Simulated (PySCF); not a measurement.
C2HF4, multiplicity 2. Atoms are numbered in the order given.

```xyz
7

F      1.1917    -1.3457    -0.3697
C      0.7102    -0.1194    -0.3601
F      1.3755     0.6639     0.4563
C     -0.7850    -0.0408    -0.2655
F     -1.1967    -0.3358     0.9889
F     -1.1819     1.2083    -0.5509
H     -1.2488    -0.7549    -0.9673
```
Charge 0, spin multiplicity 2.

The structure is a stationary point at PBE0-D3(BJ)/def2-SVP. The isomer is the one that the SMILES or the coordinates give; other isomers of the formula were not compared. One conformer was computed; it need not be the lowest.

The numbers are results of PBE0-D3(BJ)/def2-SVP run with PySCF, not measurements.

Harmonic, unscaled wavenumbers; measured fundamentals usually lie a few per cent lower.

```tsv
mode	ν (cm⁻¹)	IR (km/mol)	moving atoms (share of kinetic energy)
1	61	0.9	F 97 %
2	213	3.0	F 89 %, C 10 %
3	230	4.7	F 89 %, C 9 %
4	418	2.2	F 90 %, C 10 %
5	554	16.0	F 81 %, C 16 %
6	615	3.5	F 70 %, C 29 %
7	756	24.1	C 70 %, F 29 %
8	902	59.1	C 52 %, F 33 %, H 15 %
9	1128	164.0	C 57 %, F 36 %
10	1191	131.9	C 49 %, F 34 %, H 18 %
11	1294	193.8	C 50 %, H 28 %, F 22 %
12	1381	99.9	C 47 %, H 41 %, F 13 %
13	1388	101.2	H 58 %, C 33 %, F 9 %
14	1476	13.7	C 67 %, H 24 %, F 9 %
15	3113	25.5	H 92 %, C 8 %
```
